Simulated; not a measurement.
## Fermi-contact shifts in Li2VOF3

Wanted: contact shifts and dipolar anisotropies of 7Li, 19F and 17O in paramagnetic Li2VOF3 at 320 K.

Calculated with an electronic-structure code; DFT, PBEsol+U, plane-wave PAW, default files (PAW set soft_2), collinear spin, scalar-relativistic.

### 1. The structure

The structure is monoclinic, space group C2/m (No. 12). The conventional cell has a = 10.291 Å, b = 6.076 Å, c = 5.972 Å, α = 90.00°, β = 124.44°, γ = 90.00°. Nearest to V lie 2 O at 1.93 Å and 4 F at 1.99 to 2.09 Å. Nearest to F lie 1 V at 1.99 Å and 3 Li at 2.01 to 2.11 Å. F has 2 Li at 2.03 to 2.09 Å and 2 V at 2.09 Å nearest. Nearest to O lie 2 V at 1.93 Å and 2 Li at 1.96 to 2.09 Å. Nearest to Li lie 1 O at 1.96 Å and 3 F at 2.01 to 2.03 Å. Nearest to Li lie 6 F at 2.05 to 2.09 Å. Farther neighbours and most contacts between anions are not listed.

The cell is a computed entry of the Materials Project; it need not be the form that is stable at ambient conditions. The atoms were relaxed beforehand at this level of theory at fixed cell, with all moments parallel.

### 2. Saturated spin state

The hyperfine field is read from the state with all V moments parallel, which stands for the saturated paramagnet. A Hubbard U holds the open shell closer to the ion than the plain functional does, which changes how much spin reaches the ligands.

The input, input.yaml:

```yaml
crystal:
  lattice:
    - [5.1457371881, -3.0377766939, 0.0]
    - [5.1457371881, 3.0377766939, 0.0]
    - [-3.3778773067, 0.0, 4.9252684245]
  atoms:
    - { symbol: V, position: [0.0, 0.5, 0.5], spin: 2.0 }
    - { symbol: V, position: [0.5, 0.0, 0.5], spin: 2.0 }
    - { symbol: F, position: [0.7784826799, 0.2525311299, 0.257982275] }
    - { symbol: F, position: [0.2525311299, 0.7784826799, 0.257982275] }
    - { symbol: F, position: [0.7474688701, 0.2215173201, 0.742017725] }
    - { symbol: F, position: [0.2215173201, 0.7474688701, 0.742017725] }
    - { symbol: F, position: [0.246416817, 0.246416817, 0.2557312344] }
    - { symbol: F, position: [0.753583183, 0.753583183, 0.7442687656] }
    - { symbol: O, position: [0.2448023793, 0.2448023793, 0.694956018] }
    - { symbol: O, position: [0.7551976207, 0.7551976207, 0.305043982] }
    - { symbol: Li, position: [0.6259762736, 0.6259762736, 0.9079837598] }
    - { symbol: Li, position: [0.3740237264, 0.3740237264, 0.0920162402] }
    - { symbol: Li, position: [0.0, 0.0, 0.0] }
    - { symbol: Li, position: [0.0, 0.0, 0.5] }
magnetization:
  spin_polarized: true
kpoints:
  mp_grid: { grid: [5, 5, 5] }
scf:
  lower_state_search: "off"
  occupations: { method: fermi_dirac, width: 0.02 }
hamiltonian:
  xc: pbesol
  hubbard: [{ species: V, l: d, u_eff: 3.25 }]
output:
  efg:
    contact_densities: true
    quadrupole_moments_barn: { V: -0.052, O: -0.02558, Li: -0.0401 }
  forces: false
  write_density: true
  write_potential: true
  elf: true
  volumetric_format: npy
```

Command:

```
$ dft run input.yaml --threads 4 --pin off --max-ram 8192MiB --backend cpu --events-out ev --progress --plain --runs-dir out
```

Numbers of over 12 decimals in the logs are rounded to 6 here.

Log:

```text
[a pick of lines, long numbers rounded; other set-up, energy and force rows are left out]
Functional definition: PBEsol
Crystal: 14 atoms, lattice volume = 153.980 Å³
Basis set: ecut = 420 eV, 3017 PW (Γ)
Symmetry: 4 space group operations
Magnetic group: BNS 12.58 (UNI 65), of the structure as read, at distance tolerance 5.4e-5 Å
k-points: 39 of 125
Functional: x = pbesol(κ = 0.804, μ = 0.123457), c = pbesol(β = 0.046)
SCF iter   1: F=—  HF=-12546.265791 eV  |F-HF|=—  |Δ(HF+E_count)|=         —  Δρ=2.38e-1 (↑2.34e-1 ↓2.38e-1)  dr2=4.56e2  dr2_m=2.96e-1  M=3.025 μB ∫|m|=4.158 μB  β_m=0.30  ethr=3.10e-3  ⟨swp⟩=6.0  Hψ=18107  notcnv=0  defer=57
preconditioner: auto → Kerker (q_TF=auto, 2.504 Å⁻¹)  [metal: Δε(μ)=0.002 eV  Ē_g=12.209 eV  σ=0.020 eV  W_gap=0.03  n_scr=50 (ndim 8)  ℏωp=24.7 eV  f_vac=0.000  D(μ)=19.08/eV (n_scr^D=282)]
SCF iter   2: F=—  HF=-12520.655821 eV  |F-HF|=—  |Δ(HF+E_count)|=    2.56e1  Δρ=7.26e-2 (↑7.26e-2 ↓6.18e-2)  dr2=1.94e1  dr2_m=4.30e-1  M=4.000 μB ∫|m|=4.251 μB  β_m=1.00  ethr=3.10e-3  ⟨swp⟩=4.0  Hψ=12697  notcnv=0  defer=529
preconditioner: auto → Resta (q_TF=auto, 2.504 Å⁻¹)  ε∞=4.4  [insulator: Δε(μ)=0.116 eV  Ē_g=12.201 eV  σ=0.020 eV  W_gap=0.89  n_scr=50 (ndim 8)  ℏωp=22.4 eV  f_vac=0.000  D(μ)=1.17/eV (n_scr^D=0)  ε∞_Penn≈4.4]
SCF iter   3: F=—  HF=-12518.085360 eV  |F-HF|=—  |Δ(HF+E_count)|=    2.57e0  Δρ=3.54e-2 (↑3.40e-2 ↓3.54e-2)  dr2=5.47e0  dr2_m=5.78e-2  M=4.000 μB ∫|m|=4.476 μB  β_m=1.00  ethr=3.10e-3  ⟨swp⟩=3.2  Hψ=9655  notcnv=0  defer=701
SCF iter   4: F=—  HF=-12517.654660 eV  |F-HF|=—  |Δ(HF+E_count)|=   4.31e-1  Δρ=1.84e-2 (↑1.84e-2 ↓1.26e-2)  dr2=1.08e0  dr2_m=6.24e-2  M=4.000 μB ∫|m|=4.751 μB  β_m=1.00  ethr=3.10e-3  ⟨swp⟩=3.1  Hψ=9559  notcnv=0  defer=689
SCF iter   5: F=—  HF=-12517.987515 eV  |F-HF|=—  |Δ(HF+E_count)|=   3.33e-1  Δρ=1.35e-2 (↑1.35e-2 ↓7.62e-3)  dr2=6.47e-1  dr2_m=2.67e-2  M=4.000 μB ∫|m|=4.567 μB  β_m=0.30  ethr=1.17e-3  ⟨swp⟩=2.7  Hψ=8320  notcnv=0  defer=677
SCF iter   6: F=—  HF=-12518.242327 eV  |F-HF|=—  |Δ(HF+E_count)|=   2.55e-1  Δρ=1.09e-2 (↑1.09e-2 ↓4.96e-3)  dr2=2.54e-1  dr2_m=2.77e-2  M=4.000 μB ∫|m|=4.553 μB  β_m=1.00  ethr=7.04e-4  ⟨swp⟩=2.2  Hψ=5783  notcnv=0  defer=672
SCF iter   7: F=—  HF=-12518.401640 eV  |F-HF|=—  |Δ(HF+E_count)|=   1.59e-1  Δρ=2.77e-3 (↑2.77e-3 ↓2.53e-3)  dr2=2.46e-2  dr2_m=8.87e-4  M=4.000 μB ∫|m|=4.529 μB  β_m=0.30  ethr=2.76e-4  ⟨swp⟩=2.5  Hψ=7912  notcnv=0  defer=668
SCF iter   8: F=—  HF=-12518.529452 eV  |F-HF|=—  |Δ(HF+E_count)|=   1.28e-1  Δρ=3.28e-3 (↑3.28e-3 ↓1.29e-3)  dr2=1.78e-2  dr2_m=3.27e-3  M=4.000 μB ∫|m|=4.476 μB  β_m=0.30  ethr=2.67e-5  ⟨swp⟩=2.4  Hψ=6931  notcnv=0  defer=662
SCF iter   9: F=—  HF=-12518.608315 eV  |F-HF|=—  |Δ(HF+E_count)|=   7.89e-2  Δρ=3.18e-3 (↑3.18e-3 ↓1.06e-3)  dr2=1.08e-2  dr2_m=3.96e-3  M=4.000 μB ∫|m|=4.447 μB  β_m=0.64  ethr=1.94e-5  ⟨swp⟩=2.5  Hψ=5432  notcnv=0  defer=662
SCF iter  10: F=—  HF=-12518.731455 eV  |F-HF|=—  |Δ(HF+E_count)|=   1.23e-1  Δρ=2.60e-3 (↑2.60e-3 ↓6.14e-4)  dr2=5.47e-3  dr2_m=2.91e-3  M=4.000 μB ∫|m|=4.333 μB  β_m=0.82  ethr=1.17e-5  ⟨swp⟩=3.2  Hψ=9567  notcnv=0  defer=672
[...]
SCF iter  17: F=—  HF=-12518.798571 eV  |F-HF|=—  |Δ(HF+E_count)|=   1.89e-3  Δρ=6.02e-4 (↑6.02e-4 ↓2.62e-4)  dr2=3.94e-4  dr2_m=1.10e-4  M=4.000 μB ∫|m|=4.297 μB  β_m=0.93  ethr=2.51e-7  ⟨swp⟩=3.0  Hψ=9005  notcnv=0  defer=663
SCF iter  18: F=—  HF=-12518.797858 eV  |F-HF|=—  |Δ(HF+E_count)|=   7.13e-4  Δρ=7.79e-4 (↑7.79e-4 ↓8.05e-5)  dr2=3.27e-4  dr2_m=2.16e-4  M=4.000 μB ∫|m|=4.307 μB  β_m=0.83  ethr=2.51e-7  ⟨swp⟩=2.5  Hψ=8603  notcnv=0  defer=663
SCF iter  19: F=—  HF=-12518.799031 eV  |F-HF|=—  |Δ(HF+E_count)|=   1.17e-3  Δρ=1.60e-4 (↑1.60e-4 ↓6.02e-5)  dr2=3.90e-5  dr2_m=7.15e-6  M=4.000 μB ∫|m|=4.299 μB  β_m=0.89  ethr=2.51e-7  ⟨swp⟩=2.5  Hψ=8390  notcnv=0  defer=663
SCF iter  20: F=—  HF=-12518.799069 eV  |F-HF|=—  |Δ(HF+E_count)|=   3.81e-5  Δρ=1.13e-4 (↑1.13e-4 ↓2.48e-5)  dr2=8.52e-6  dr2_m=4.44e-6  M=4.000 μB ∫|m|=4.300 μB  β_m=0.95  ethr=4.24e-8  ⟨swp⟩=2.0  Hψ=7967  notcnv=0  defer=663
SCF iter  21: F=—  HF=-12518.799104 eV  |F-HF|=—  |Δ(HF+E_count)|=   3.46e-5  Δρ=6.06e-5 (↑6.06e-5 ↓3.86e-5)  dr2=9.04e-6  dr2_m=6.92e-7  M=4.000 μB ∫|m|=4.300 μB  β_m=0.96  ethr=9.26e-9  ⟨swp⟩=2.2  Hψ=7796  notcnv=0  defer=663
SCF iter  22: F=—  HF=-12518.799116 eV  |F-HF|=—  |Δ(HF+E_count)|=   1.23e-5  Δρ=3.01e-5 (↑3.01e-5 ↓1.13e-5)  dr2=9.46e-7  dr2_m=2.87e-7  M=4.000 μB ∫|m|=4.300 μB  β_m=0.98  ethr=9.26e-9  ⟨swp⟩=2.3  Hψ=7802  notcnv=0  defer=663
SCF iter  23: F=—  HF=-12518.799122 eV  |F-HF|=—  |Δ(HF+E_count)|=   6.29e-6  Δρ=2.11e-5 (↑2.11e-5 ↓9.69e-6)  dr2=6.25e-7  dr2_m=1.23e-7  M=4.000 μB ∫|m|=4.300 μB  β_m=0.99  ethr=1.03e-9  ⟨swp⟩=2.3  Hψ=7800  notcnv=0  defer=663
SCF iter  24: F=—  HF=-12518.799125 eV  |F-HF|=—  |Δ(HF+E_count)|=   2.93e-6  Δρ=1.49e-5 (↑1.49e-5 ↓1.22e-5)  dr2=5.30e-7  dr2_m=3.48e-8  M=4.000 μB ∫|m|=4.300 μB  β_m=0.93  ethr=6.79e-10  ⟨swp⟩=2.1  Hψ=7770  notcnv=0  defer=663
SCF iter  25: F=—  HF=-12518.799126 eV  |F-HF|=—  |Δ(HF+E_count)|=   2.42e-7  Δρ=8.08e-6 (↑8.08e-6 ↓7.11e-6)  dr2=2.05e-7  dr2_m=1.00e-8  M=4.000 μB ∫|m|=4.300 μB  β_m=0.95  ethr=5.76e-10  ⟨swp⟩=2.0  Hψ=7527  notcnv=0  defer=663
SCF iter  26: F=-12518.799126 eV  HF=-12518.799126 eV  |F-HF|=1.80e-8  |Δ(HF+E_count)|=   3.15e-8  Δρ=4.98e-6 (↑4.98e-6 ↓3.01e-6)  dr2=5.61e-8  dr2_m=4.45e-9  M=4.000 μB ∫|m|=4.300 μB  ethr=1.09e-10  ⟨swp⟩=10.9  Hψ=17520  notcnv=0
SCF 1 converged in 26 iterations: F = -12518.799126 eV  dr2 = 5.61e-8
SCF converged after 26 iterations
Magnetization: 4.0000 μB (48.0000 up, 44.0000 down)
Absolute magnetization: 4.3042 μB (∫|ρ↑−ρ↓|, with the PAW one-centre terms)
Per-site moments (μB) at R_I (Å): [(1.524892, 0.797312), (1.524892, 0.797312), (0.000873024, 0.822271), (0.000873024, 0.822271), (0.000873024, 0.822271), (0.000873024, 0.822271), (0.010596, 0.838619), (0.010596, 0.838619), (-0.027498, 0.797312), (-0.027498, 0.797312), (0.000945278, 0.806710), (0.000945278, 0.806710), (0.000240993, 0.844868), (-0.00124959, 0.863765)]
Free energy (F): -12518.799126 eV
Fermi energy:    5.818187 eV
--- PAW observables at the nuclei: V_zz in 10²¹ V/m², potentials from the cell's mean, atoms counted from 1 ---
  atom   1  V  V_zz =    +8.933358   η = 0.6489   by run symmetry: allowed   C_q = -11.2324 MHz
            electrostatic potential = -2685.188754 V   contact ρ = 65835.606360 e/Å³   contact ρ_s (e/Å³): all electrons -1.764578, valence +1.557125
  atom   2  V  V_zz =    +8.933358   η = 0.6489   by run symmetry: allowed   C_q = -11.2324 MHz
            electrostatic potential = -2685.188754 V   contact ρ = 65835.606360 e/Å³   contact ρ_s (e/Å³): all electrons -1.764578, valence +1.557125
  atom   3  F  V_zz =    +4.981311   η = 0.3026   by run symmetry: allowed
            electrostatic potential = -735.121356 V   contact ρ = 3108.714086 e/Å³   contact ρ_s (e/Å³): all electrons -0.027479, valence -0.027614
  atom   4  F  V_zz =    +4.981311   η = 0.3026   by run symmetry: allowed
            electrostatic potential = -735.121356 V   contact ρ = 3108.714086 e/Å³   contact ρ_s (e/Å³): all electrons -0.027479, valence -0.027614
  atom   5  F  V_zz =    +4.981311   η = 0.3026   by run symmetry: allowed
            electrostatic potential = -735.121356 V   contact ρ = 3108.714086 e/Å³   contact ρ_s (e/Å³): all electrons -0.027479, valence -0.027614
  atom   6  F  V_zz =    +4.981311   η = 0.3026   by run symmetry: allowed
            electrostatic potential = -735.121356 V   contact ρ = 3108.714086 e/Å³   contact ρ_s (e/Å³): all electrons -0.027479, valence -0.027614
  atom   7  F  V_zz =    -4.145810   η = 0.2261   by run symmetry: allowed
            electrostatic potential = -734.570785 V   contact ρ = 3108.727815 e/Å³   contact ρ_s (e/Å³): all electrons -0.051677, valence -0.035021
  atom   8  F  V_zz =    -4.145810   η = 0.2261   by run symmetry: allowed
            electrostatic potential = -734.570785 V   contact ρ = 3108.727815 e/Å³   contact ρ_s (e/Å³): all electrons -0.051677, valence -0.035021
  atom   9  O  V_zz =    -1.820734   η = 0.1880   by run symmetry: allowed   C_q = +1.1262 MHz
            electrostatic potential = -619.971805 V   contact ρ = 2142.959288 e/Å³   contact ρ_s (e/Å³): all electrons -0.083023, valence -0.133530
  atom  10  O  V_zz =    -1.820734   η = 0.1880   by run symmetry: allowed   C_q = +1.1262 MHz
            electrostatic potential = -619.971805 V   contact ρ = 2142.959288 e/Å³   contact ρ_s (e/Å³): all electrons -0.083023, valence -0.133530
  atom  11  Li V_zz =    -0.174800   η = 0.1401   by run symmetry: allowed   C_q = +0.1695 MHz
            electrostatic potential = -167.029809 V   contact ρ = 92.914812 e/Å³   contact ρ_s (e/Å³): all electrons +0.007570, valence +0.007580
  atom  12  Li V_zz =    -0.174800   η = 0.1401   by run symmetry: allowed   C_q = +0.1695 MHz
            electrostatic potential = -167.029809 V   contact ρ = 92.914812 e/Å³   contact ρ_s (e/Å³): all electrons +0.007570, valence +0.007580
  atom  13  Li V_zz =    +0.079083   η = 0.3164   by run symmetry: allowed   C_q = -0.0767 MHz
            electrostatic potential = -166.749620 V   contact ρ = 92.890845 e/Å³   contact ρ_s (e/Å³): all electrons +0.006191, valence +0.006083
  atom  14  Li V_zz =    -0.153071   η = 0.0204   by run symmetry: allowed   C_q = +0.1484 MHz
            electrostatic potential = -167.235418 V   contact ρ = 92.891248 e/Å³   contact ρ_s (e/Å³): all electrons -0.010010, valence -0.009961
--- Band table (eV; the first three rows and the last of 78) ---
  k-point 0 ↑: bands = ["-59.8649", "-59.8496", "-39.0145", "-38.7463", "-38.7444", "-38.5267", "-34.0249", "-34.0104", "-33.8981", "-33.7288", "-33.6650", "-33.5997", "-18.7629", "-18.5465", "-18.1820", "-18.0143", "-18.0100", "-18.0061", "-12.0418", "-11.4795", "-1.9113", "-1.6893", "-1.5644", "-1.0321", "-0.9179", "-0.8738", "-0.8476", "-0.4831", "-0.4187", "0.0781", "0.1096", "0.3586", "0.5045", "0.5483", "0.7137", "0.7638", "0.7655", "0.8582", "0.9308", "1.2240", "2.8478", "2.9376", "3.0848", "3.1451", "3.7859", "3.9681", "4.3299", "4.3912", "6.6212", "7.4823", "8.2555", "8.6374", "8.6443", "9.4758", "9.8092", "12.5106", "12.6742", "13.1116", "13.2165", "13.2249", "13.8202", "14.6739"]
  k-point 1 ↑: bands = ["-59.8648", "-59.8496", "-39.0142", "-38.7462", "-38.7445", "-38.5267", "-34.0249", "-34.0103", "-33.8981", "-33.7288", "-33.6649", "-33.5997", "-18.7518", "-18.5490", "-18.1753", "-18.0624", "-18.0224", "-17.9625", "-12.0425", "-11.4834", "-1.8985", "-1.5612", "-1.4726", "-1.0108", "-0.8764", "-0.8599", "-0.7962", "-0.4210", "-0.4180", "0.0114", "0.0586", "0.3603", "0.4001", "0.4976", "0.7110", "0.7203", "0.7863", "0.8214", "0.8283", "1.1650", "2.7888", "2.8375", "3.0552", "3.1097", "3.7880", "3.9915", "4.3321", "4.4211", "6.6336", "7.5067", "8.2910", "8.6184", "8.7266", "9.4249", "9.9591", "12.4652", "12.7067", "12.8821", "13.3871", "13.4544", "14.3044", "14.8730"]
  k-point 2 ↑: bands = ["-59.8647", "-59.8496", "-39.0137", "-38.7462", "-38.7446", "-38.5267", "-34.0249", "-34.0102", "-33.8981", "-33.7288", "-33.6649", "-33.5996", "-18.7333", "-18.5530", "-18.1611", "-18.0939", "-18.0529", "-17.9321", "-12.0436", "-11.4896", "-1.8821", "-1.3117", "-1.3033", "-0.9665", "-0.8369", "-0.8139", "-0.5595", "-0.4814", "-0.3260", "-0.1924", "0.0713", "0.1140", "0.2814", "0.5159", "0.625 [...]
  k-point 38 ↓: bands = ["-57.9520", "-57.9385", "-39.0123", "-38.7434", "-38.7431", "-38.5298", "-32.4053", "-32.3912", "-32.2700", "-32.1353", "-31.2650", "-31.1814", "-18.6824", "-18.5251", "-18.1485", "-18.0808", "-18.0194", "-17.9437", "-11.9979", "-11.5310", "-1.1270", "-1.0033", "-0.8639", "-0.7830", "-0.7528", "-0.6569", "-0.5784", "-0.3550", "-0.2485", "-0.0868", "0.1209", "0.1946", "0.3157", "0.4976", "0.57 [...]
Occupation matrices written to <dir>
```

The job ended after 29 s (4 threads of Arm Neoverse V2, shared host; peak memory 1 GiB).

The cell holds 4.00 μB on 2 V, so S = 1.00. The contact field is B = (2μ₀/3) μB ρ_s, 7.769 T for 1 e/Å³, and A_iso = γB/(2πS) sums over all ions. The valence part leaves out the polarisation of the shells that the files keep in the core (H has none; for Li and Na most or all inner electrons count as valence):

| site | atom | atoms in cell | links to V | field (T) | valence part (T) | A_iso (MHz) |
| --- | --- | --- | --- | --- | --- | --- |
| Li(1) | 11 | 2 | 6 V through links of 120 to 125° (6) | 0.0588 | 0.0589 | 0.973 |
| Li(2) | 13 | 1 | 4 V through links of 93 to 97° (8) | 0.0481 | 0.0473 | 0.796 |
| Li(3) | 14 | 1 | 4 V through links of 93 to 96° (8) | -0.0778 | -0.0774 | -1.29 |
| F(1) | 3 | 4 | bonded to 1 V at 1.99 Å | -0.213 | -0.215 | -8.56 |
| F(2) | 7 | 2 | bonded to 2 V at 2.09 Å | -0.402 | -0.272 | -16.1 |
| O | 9 | 2 | bonded to 2 V at 1.93 Å | -0.645 | -1.04 | 3.72 |

Spin density in the ac plane of the conventional cell at fractional y = 0.000, with atoms of F and O and Li within 0.2 Å of it.

Values in units of 1e-2 e/Å³, 9 rows by 16 columns, each cell a mean:
```
 0.0  0.0  0.0  0.1  0.4  0.2 -0.1  0.0  0.0  0.0  0.0  0.1  0.1  0.2  0.0  0.0
 0.0  0.0  0.1  1.0  2.3 -0.7 -0.1  0.0  0.0  0.0  0.1  0.7  3.1  1.0  0.0  0.0
 0.0  0.0 -0.3 -1.5 -4.0 -1.1  0.1  0.0  0.0  0.0  0.3  2.9  0.0  0.2  0.2  0.0
 0.0 -0.1 -1.3 -2.9 -0.8  0.6  0.3  0.0  0.0  0.0  0.0 -0.1  0.6  0.8  0.1  0.0
 0.0 -0.1 -0.1  0.5  1.0  0.5  0.1  0.0  0.0  0.1  0.6  1.0  0.1 -0.4 -0.2 -0.1
 0.0  0.1  0.6  0.4 -0.4  0.2  0.0  0.0  0.0  0.2  0.5 -1.2 -3.9 -2.3 -0.2  0.0
 0.0  0.1  0.1  1.5  3.2  0.5  0.0  0.0  0.0  0.0 -0.6 -3.5  1.4 -0.2  0.0  0.0
 0.0  0.0  0.4  2.1  0.4  0.1  0.0  0.0  0.0 -0.1 -0.3  1.2  1.0  0.1  0.0  0.0
 0.0  0.0  0.1  0.1  0.1  0.1  0.0  0.0  0.0  0.0  0.1  0.3  0.1  0.0  0.0  0.0
```
Columns run along a (10.3 Å), rows up along c (6.0 Å), edges of the conventional cell, whose origin can differ from the input's. Atoms in or near the plane, at fractional coordinates: F at (0.25, 0.26), F at (0.75, 0.74), O at (0.24, 0.69), O at (0.76, 0.31), Li at (0.63, 0.91), Li at (0.37, 0.09), Li at (0.00, 0.00), Li at (0.00, 0.50).

(Part 1 of 2 ends here.)

[Logs are printed without paths, hosts, clocks, repeated set-up lines and the standing remarks that a program may print on its own settings, such as how far it seeks lower states.]

[Hosts, paths, dates, database ids (printed as entryN), source tags and the programs' standing remarks are cut or masked in the printed files.]
